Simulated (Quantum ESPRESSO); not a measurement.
Rb2TlSbI6: field gradients at the nuclei

```
CELL_PARAMETERS angstrom
      0.00000     6.33160     6.33160
      6.33160     0.00000     6.33160
      6.33160     6.33160     0.00000
ATOMIC_POSITIONS crystal
  Rb 0.75000 0.75000 0.75000
  Rb 0.25000 0.25000 0.25000
  Tl 0.50000 0.50000 0.50000
  Sb 0.00000 0.00000 0.00000
  I  0.76083 0.23917 0.23917
  I  0.23917 0.76083 0.76083
  I  0.23917 0.76083 0.23917
  I  0.76083 0.23917 0.76083
  I  0.23917 0.23917 0.76083
  I  0.76083 0.76083 0.23917
```
Geometry: a computed entry of the Materials Project; it was not checked against measured cells. It is Rb2TlSbI6 in Fm-3m; whether this form has been observed was not checked. Stability against distortions was not tested.

Principal values are ordered |Vxx| ≤ |Vyy| ≤ |Vzz|, η = (Vxx − Vyy)/Vzz, and C_Q = eQVzz/h is given by its size. Cores are frozen. I had no test against all-electron runs. Spin–orbit coupling is left out, a limit on I.

Quadrupole moments taken as inputs (sizes, barn, from the tables of PySCF and pymatgen): ⁸⁵Rb 0.276, ¹²¹Sb 0.543, ¹²⁷I 0.696.

Task: What do the calculations give at each independent site (field gradients by a PBE PAW density (pw.x of a modified build of Quantum ESPRESSO, JTH datasets) with the all-electron reconstruction of Petrilli and co-workers, 20 Ha, k-mesh 3×3×3 through Γ)?

Result: 
```
site                         site symmetry  Vzz (10²¹ V/m²)   η_Q  ∣C_Q∣ (MHz)
---------------------------  -------------  ---------------  ----  -----------
Rb (atoms 1, 2)                       -43m                0     –     0 (⁸⁵Rb)
Tl (atom 3)                           m-3m                0     –            –
Sb (atom 4)                           m-3m                0     –    0 (¹²¹Sb)
I (atoms 5, 6, 7, 8, 9, 10)            4mm            44.00  0.00   741 (¹²⁷I)
```
